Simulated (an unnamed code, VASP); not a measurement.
# Cross-check of Si8NiPt7 (random alloy of the MnP-type NiSi-PtSi line, x = 0.875) between VASP and the unnamed code

Wanted: the spread between two codes on one cell, functional and k mesh. Of the first pair: The structure shown is the start of the unnamed-code relaxation below; VASP solves that cell, so the two are compared at the walk's first step.

Program: the unnamed code. Level of theory: plane waves, with VASP 6.6.1 beside it; PBE. Results are calculated unless marked as measured.

## 1. Set-up

The cell holds 64 atoms: 28 Pt, 4 Ni and 32 Si. Its edges and angles: a = 11.203 Å, b = 7.190 Å, c = 11.908 Å, α = 90.0°, β = 90.0°, γ = 90.0°. It derives from SiNi (MnP-type NiSi-PtSi), repeated 2×2×2. MnP-type NiSi-PtSi: 64 atoms, 28 of 32 Ni sites given to Pt at random, cell and internal coordinates interpolated linearly between the end members (Vegard's rule); (so at first; earlier steps may have moved the atoms), displaced by a Gaussian of 0.02 A. Lattice constants are starting values near those of PBE.

## 2. The unnamed code: relaxation, PBE

The unnamed code runs on its default PAW (the set named soft_2) files.

The two programs are compared at the cell with which this relaxation starts, whose forces are those of its first step.

input.yaml

```yaml
crystal:
  lattice:
    - [11.2025, 0.0, 0.0]
    - [0.0, 7.19, 0.0]
    - [0.0, 0.0, 11.9075]
  atoms:
    - { symbol: Pt, position: [0.0068, 0.1233, 0.09286] }
    - { symbol: Ni, position: [0.24418, 0.37741, 0.33988] }
    - { symbol: Ni, position: [0.49922, 0.37288, 0.40679] }
    - { symbol: Pt, position: [0.25345, 0.12907, 0.15279] }
    - { symbol: Si, position: [0.08892, 0.12393, 0.2952] }
    - { symbol: Si, position: [0.15854, 0.37452, 0.04183] }
    - { symbol: Si, position: [0.41058, 0.37662, 0.20485] }
    - { symbol: Si, position: [0.34154, 0.12751, 0.45754] }
    - { symbol: Pt, position: [0.00551, 0.1231, 0.59354] }
    - { symbol: Pt, position: [0.24443, 0.37425, 0.84464] }
    - { symbol: Pt, position: [0.49487, 0.3739, 0.9051] }
    - { symbol: Pt, position: [0.25239, 0.12313, 0.65623] }
    - { symbol: Si, position: [0.08751, 0.12565, 0.79609] }
    - { symbol: Si, position: [0.16182, 0.37447, 0.54181] }
    - { symbol: Si, position: [0.40917, 0.37971, 0.70679] }
    - { symbol: Si, position: [0.33836, 0.12553, 0.96023] }
    - { symbol: Pt, position: [0.00411, 0.62672, 0.09425] }
    - { symbol: Pt, position: [0.24547, 0.87182, 0.34316] }
    - { symbol: Pt, position: [0.49573, 0.87663, 0.40766] }
    - { symbol: Pt, position: [0.25556, 0.62579, 0.15774] }
    - { symbol: Si, position: [0.08815, 0.62849, 0.29416] }
    - { symbol: Si, position: [0.15997, 0.87636, 0.04317] }
    - { symbol: Si, position: [0.41252, 0.87923, 0.21037] }
    - { symbol: Si, position: [0.33701, 0.62098, 0.45585] }
    - { symbol: Pt, position: [0.00419, 0.62744, 0.59428] }
    - { symbol: Pt, position: [0.24249, 0.87415, 0.84514] }
    - { symbol: Pt, position: [0.49651, 0.87712, 0.90588] }
    - { symbol: Pt, position: [0.25354, 0.62552, 0.65694] }
    - { symbol: Si, position: [0.08985, 0.62533, 0.79217] }
    - { symbol: Si, position: [0.16117, 0.87534, 0.5452] }
    - { symbol: Si, position: [0.41264, 0.87552, 0.70607] }
    - { symbol: Si, position: [0.33836, 0.62618, 0.95683] }
    - { symbol: Ni, position: [0.50329, 0.12512, 0.09271] }
    - { symbol: Pt, position: [0.74735, 0.37376, 0.34581] }
    - { symbol: Pt, position: [0.99682, 0.37665, 0.40441] }
    - { symbol: Pt, position: [0.7542, 0.12706, 0.15465] }
    - { symbol: Si, position: [0.58902, 0.12509, 0.29099] }
    - { symbol: Si, position: [0.66106, 0.37735, 0.04186] }
    - { symbol: Si, position: [0.91113, 0.37135, 0.20664] }
    - { symbol: Si, position: [0.83662, 0.12812, 0.45739] }
    - { symbol: Ni, position: [0.50386, 0.12284, 0.59589] }
    - { symbol: Pt, position: [0.74961, 0.36983, 0.84583] }
    - { symbol: Pt, position: [0.99901, 0.37594, 0.90424] }
    - { symbol: Pt, position: [0.75544, 0.1245, 0.65524] }
    - { symbol: Si, position: [0.5873, 0.12653, 0.79463] }
    - { symbol: Si, position: [0.65939, 0.37645, 0.54138] }
    - { symbol: Si, position: [0.91193, 0.37513, 0.70639] }
    - { symbol: Si, position: [0.83932, 0.12742, 0.95796] }
    - { symbol: Pt, position: [0.50485, 0.62538, 0.09388] }
    - { symbol: Pt, position: [0.7472, 0.87565, 0.3449] }
    - { symbol: Pt, position: [0.99555, 0.86823, 0.40799] }
    - { symbol: Pt, position: [0.7578, 0.62623, 0.15608] }
    - { symbol: Si, position: [0.58926, 0.62467, 0.29333] }
    - { symbol: Si, position: [0.6585, 0.87356, 0.04163] }
    - { symbol: Si, position: [0.91094, 0.87417, 0.20753] }
    - { symbol: Si, position: [0.83919, 0.62774, 0.45706] }
    - { symbol: Pt, position: [0.50781, 0.61973, 0.59266] }
    - { symbol: Pt, position: [0.74771, 0.88203, 0.84333] }
    - { symbol: Pt, position: [0.99618, 0.87437, 0.90849] }
    - { symbol: Pt, position: [0.75339, 0.62689, 0.65571] }
    - { symbol: Si, position: [0.58723, 0.62587, 0.79415] }
    - { symbol: Si, position: [0.66281, 0.87469, 0.54226] }
    - { symbol: Si, position: [0.9115, 0.87567, 0.70717] }
    - { symbol: Si, position: [0.83937, 0.62823, 0.95732] }
kpoints:
  mp_grid: { grid: [2, 3, 2] }
hamiltonian:
  xc: pbe
scf:
  occupations: { method: fermi_dirac, width: 0.1 }
output:
  forces: true
relax:
  f_tol: 0.04
  max_steps: 150
  cell: {}
```

Command:

```sh
$ dft run input.yaml --threads 6 --pin off --max-ram 102400MiB --backend cuda --events-out ev --progress --plain --runs-dir out
```

Numbers of over 12 decimals in the logs are rounded to 6 here.

Log:

```text
Engine: dft, x86_64-unknown-linux-gnu
Pseudopotentials: kind: paw
Pseudopotential: Pt, paw, valence charge 18, recommended cutoff 420 eV (normal), Pt.paw
Pseudopotential: Ni, paw, valence charge 18, recommended cutoff 420 eV (normal), Ni.paw
Pseudopotential: Si, paw, valence charge 4, recommended cutoff 420 eV (normal), Si.paw
Functional definition: PBE
  parameter kappa = 0.804
  parameter beta = 0.066725
  exchange = pbe_x(kappa = kappa, mu = beta*pi^2/3)
  correlation = pbe_c(beta = beta)
concurrent solve slots: 4 of 6 are kept, ahead of what memory takes: no pass of the eigensolver takes more rounds on 4
device memory: the entry about to start is reckoned to put 15.9 GiB on a device that reports 78.6 GiB free
GPU FFT provider: cuFFT
GPU libraries: cuBLAS 13.8.2, cuFFT 12.4.0, cuSOLVER 12.3.4
Crystal: 64 atoms, lattice volume = 959.101 Å³
Basis set: ecut = 420 eV, 18715 PW (Γ), exchange–correlation on 150×100×160 points (8 copies of the dense FFT grid, shifted against one another)
Bands: 423, of which v1, the nominal top of the filled ones, is band 352 counted from 1 (351 counted from 0)
Symmetry: 1 space group operations
Space group: P1 (ITA 1), of the structure as read, at distance tolerance 9.9e-5 Å
k-points: 8 of 12 (time reversal used)
Non-local potential: Pt, projectors of the file, l = 0: 3, l = 1: 2, l = 2: 2, l = 3: 1
Non-local potential: Ni, projectors of the file, l = 0: 3, l = 1: 2, l = 2: 3, l = 3: 1
Non-local potential: Si, projectors of the file, l = 0: 2, l = 1: 2, l = 2: 2
PAW form: soft (Blöchl's): semilocal exchange-correlation on the pseudo side does not see the compensation charge
PAW one-centre angular grid: Pt, 590 points (default); XC on 64 Gauss nodes
PAW one-centre angular grid: Ni, 590 points (default); XC on 64 Gauss nodes
PAW one-centre angular grid: Si, 110 points (default); XC on 64 Gauss nodes
Initial density: superposition of atomic densities (neutral atoms: chi_scale 0, normalization atom), corrected by the library's trained network
Initial wavefunctions: pseudopotential atomic-orbital guess
GPU buffer pool allocated for 300000 grid points (all kernels)
GPU transforms: local potential and band sums: pruned to the plane-wave sphere, on 75×50×80
Functional: x = pbe(κ = 0.804, μ = 0.219515), c = pbe(β = 0.066725)
SCF iter   1: F=—  HF=-394389.139068 eV  |F-HF|=—  |Δ(HF+E_count)|=         —  Δρ=4.64e-3  dr2=2.29e-1  ethr=1.77e-3  ⟨swp⟩=5.5  Hψ=12713  notcnv=0  defer=99
preconditioner: auto → Kerker (q_TF=auto, 2.591 Å⁻¹)  [metal: Δε(μ)=0.006 eV  Ē_g=7.783 eV  σ=0.100 eV  W_gap=0.02  n_scr=272 (ndim 8)  ℏωp=25.4 eV  f_vac=0.000  D(μ)=14.46/eV (n_scr^D=68)]
SCF iter   2: F=—  HF=-394389.148030 eV  |F-HF|=—  |Δ(HF+E_count)|=   8.96e-3  Δρ=2.13e-3  dr2=7.13e-2  ethr=3.25e-5  ⟨swp⟩=1.9  Hψ=3964  notcnv=0  defer=105
SCF iter   3: F=—  HF=-394389.157238 eV  |F-HF|=—  |Δ(HF+E_count)|=   9.21e-3  Δρ=8.32e-4  dr2=1.89e-2  ethr=1.01e-5  ⟨swp⟩=1.0  Hψ=3175  notcnv=0  defer=105
SCF iter   4: F=—  HF=-394389.161445 eV  |F-HF|=—  |Δ(HF+E_count)|=   4.21e-3  Δρ=1.93e-4  dr2=2.33e-3  ethr=2.68e-6  ⟨swp⟩=1.0  Hψ=3175  notcnv=0  defer=105
SCF iter   5: F=—  HF=-394389.160265 eV  |F-HF|=—  |Δ(HF+E_count)|=   1.18e-3  Δρ=7.60e-5  dr2=2.78e-4  ethr=3.31e-7  ⟨swp⟩=1.8  Hψ=3195  notcnv=0  defer=105
SCF iter   6: F=—  HF=-394389.151229 eV  |F-HF|=—  |Δ(HF+E_count)|=   9.04e-3  Δρ=2.67e-5  dr2=2.44e-5  ethr=3.95e-8  ⟨swp⟩=1.8  Hψ=3195  notcnv=0  defer=105
SCF iter   7: F=—  HF=-394389.157011 eV  |F-HF|=—  |Δ(HF+E_count)|=   5.78e-3  Δρ=1.25e-5  dr2=1.81e-6  ethr=3.46e-9  ⟨swp⟩=2.4  Hψ=5552  notcnv=0  defer=105
SCF iter   8: F=—  HF=-394389.157011 eV  |F-HF|=—  |Δ(HF+E_count)|=   9.13e-8  Δρ=6.76e-6  dr2=4.09e-7  ethr=2.57e-10  ⟨swp⟩=2.0  Hψ=6063  notcnv=0  defer=108
SCF iter   9: F=—  HF=-394389.157011 eV  |F-HF|=—  |Δ(HF+E_count)|=   3.20e-8  Δρ=3.51e-6  dr2=1.12e-7  ethr=1.42e-11  ⟨swp⟩=4.0  Hψ=11868  notcnv=0
SCF iter  10: F=-394389.157011 eV  HF=-394389.157011 eV  |F-HF|=5.18e-9  |Δ(HF+E_count)|=   6.75e-9  Δρ=4.81e-7  dr2=6.50e-9  ethr=1.42e-11  ⟨swp⟩=3.0  Hψ=9046  notcnv=0
SCF 1 converged in 10 iterations: F = -394389.157011 eV  dr2 = 6.50e-9
  greatest PAW one-centre occupation: 1.001 electrons in one spin orbital (limit 2), on the Ni atom at site 32 (counted from 0), in its partial waves of l = 1
relax step   1: F+E_penalty+E_count = -394389.15701096 eV  Δ(F+E_penalty+E_count) = +0.000e0 eV  max|allowed force component| = 1.183e0 eV/Å  Δτ_max = 0.0000 Å  P = -0.073 GPa  Ω = 959.101 Å³  (10 SCF iters, dr2 threshold 1.00e-7 eV, accepted)
concurrent solve slots: 4 of 6 are kept, ahead of what memory takes: no pass of the eigensolver takes more rounds on 4
device memory: the entry about to start is reckoned to put 14.9 GiB (of the 15.9 GiB reckoned in all, the device holds 1.0 GiB already) on a device that reports 77.6 GiB free
GPU FFT provider: cuFFT
[...]
--- Relaxed structure (5 steps of the walk, 5 accepted, 1 SCFs on fresh bases) ---
  F+E_penalty+E_count = -394390.96865677 eV   max|allowed force component| = 1.377e-2 eV/Å   (the final SCF, on the basis selected at the relaxed cell)
  cell:  # Å, volume = 960.1735 Å³
    - [11.198830, -0.00256354, 0.00648369]
    - [-0.00164533, 7.175091, 0.000491857]
    - [0.00689172, 0.000814573, 11.949504]
  atoms:
    - { symbol: Pt, position: [-0.0013099, 0.124655, 0.098014] }
    - { symbol: Ni, position: [0.255939, 0.370843, 0.346766] }
    - { symbol: Ni, position: [0.494744, 0.375095, 0.405196] }
    - { symbol: Pt, position: [0.254977, 0.129736, 0.155505] }
    - { symbol: Si, position: [0.093951, 0.126798, 0.292739] }
    - { symbol: Si, position: [0.162304, 0.374056, 0.041692] }
    - { symbol: Si, position: [0.414244, 0.367744, 0.219533] }
    - { symbol: Si, position: [0.347484, 0.137683, 0.457123] }
    - { symbol: Pt, position: [-0.00135563, 0.124437, 0.596720] }
    - { symbol: Pt, position: [0.253341, 0.373737, 0.846757] }
    - { symbol: Pt, position: [0.501081, 0.369315, 0.906165] }
    - { symbol: Pt, position: [0.253488, 0.127489, 0.650697] }
    - { symbol: Si, position: [0.090988, 0.125202, 0.789686] }
    - { symbol: Si, position: [0.171504, 0.376069, 0.531089] }
    - { symbol: Si, position: [0.413782, 0.365073, 0.705639] }
    - { symbol: Si, position: [0.346010, 0.126032, 0.964725] }
    - { symbol: Pt, position: [-0.00170755, 0.625030, 0.097177] }
    - { symbol: Pt, position: [0.256354, 0.875814, 0.347048] }
    - { symbol: Pt, position: [0.502730, 0.885186, 0.405305] }
    - { symbol: Pt, position: [0.249652, 0.619562, 0.156240] }
    - { symbol: Si, position: [0.092943, 0.623887, 0.293047] }
    - { symbol: Si, position: [0.163642, 0.875439, 0.043243] }
    - { symbol: Si, position: [0.416427, 0.887451, 0.206168] }
    - { symbol: Si, position: [0.342073, 0.610993, 0.450648] }
    - { symbol: Pt, position: [-0.00165754, 0.625148, 0.595716] }
    - { symbol: Pt, position: [0.255151, 0.878304, 0.847141] }
    - { symbol: Pt, position: [0.501905, 0.879055, 0.905963] }
    - { symbol: Pt, position: [0.248925, 0.625222, 0.652037] }
    - { symbol: Si, position: [0.090801, 0.624613, 0.789778] }
    - { symbol: Si, position: [0.165644, 0.876139, 0.539519] }
    - { symbol: Si, position: [0.413125, 0.886029, 0.703166] }
    - { symbol: Si, position: [0.339926, 0.624755, 0.959217] }
    - { symbol: Ni, position: [0.500095, 0.129258, 0.097837] }
    - { symbol: Pt, position: [0.744896, 0.373369, 0.348799] }
    - { symbol: Pt, position: [1.006058, 0.375154, 0.402266] }
    - { symbol: Pt, position: [0.743031, 0.125173, 0.154188] }
    - { symbol: Si, position: [0.578255, 0.139207, 0.286848] }
    - { symbol: Si, position: [0.657377, 0.372902, 0.043164] }
    - { symbol: Si, position: [0.909818, 0.374960, 0.210923] }
    - { symbol: Si, position: [0.837686, 0.125076, 0.458899] }
    - { symbol: Ni, position: [0.499547, 0.129430, 0.593477] }
    - { symbol: Pt, position: [0.750790, 0.375820, 0.847028] }
    - { symbol: Pt, position: [1.002307, 0.374911, 0.903391] }
    - { symbol: Pt, position: [0.743727, 0.127980, 0.651944] }
    - { symbol: Si, position: [0.579729, 0.124269, 0.781368] }
    - { symbol: Si, position: [0.649041, 0.371769, 0.538323] }
    - { symbol: Si, position: [0.910773, 0.375263, 0.708207] }
    - { symbol: Si, position: [0.837819, 0.125253, 0.960219] }
    - { symbol: Pt, position: [0.496226, 0.622543, 0.099570] }
    - { symbol: Pt, position: [0.751000, 0.873328, 0.347317] }
    - { symbol: Pt, position: [1.003615, 0.875325, 0.403553] }
    - { symbol: Pt, position: [0.745138, 0.624968, 0.154699] }
    - { symbol: Si, position: [0.583548, 0.617339, 0.297230] }
    - { symbol: Si, position: [0.655729, 0.877758, 0.044867] }
    - { symbol: Si, position: [0.911602, 0.874589, 0.210677] }
    - { symbol: Si, position: [0.836498, 0.623122, 0.459334] }
    - { symbol: Pt, position: [0.495733, 0.622186, 0.594525] }
    - { symbol: Pt, position: [0.751056, 0.875700, 0.847274] }
    - { symbol: Pt, position: [1.003753, 0.874298, 0.903256] }
    - { symbol: Pt, position: [0.745352, 0.623312, 0.652281] }
    - { symbol: Si, position: [0.586562, 0.624666, 0.791973] }
    - { symbol: Si, position: [0.658224, 0.878167, 0.542277] }
    - { symbol: Si, position: [0.910411, 0.874581, 0.708647] }
    - { symbol: Si, position: [0.836701, 0.625583, 0.960726] }
```

Run time: 14 s. Hardware: 1 × NVIDIA H100 80GB HBM3 with 6 threads of AMD EPYC 7R13 (Zen 3), shared host; peak memory 1.4 GiB.

(Continued in part 2 of 2.)

[Lines on the potential files, build, host, timing and source positions are cut from VASP's logs without a mark.]

[Logs are printed without paths, hosts, clocks, repeated set-up lines and the standing remarks that a program may print on its own settings, such as how far it seeks lower states.]

[Hosts, paths, dates, database ids (printed as entryN), source tags and the programs' standing remarks are cut or masked in the printed files.]

[VASP runs that did not converge can be left out without a line of their own.]
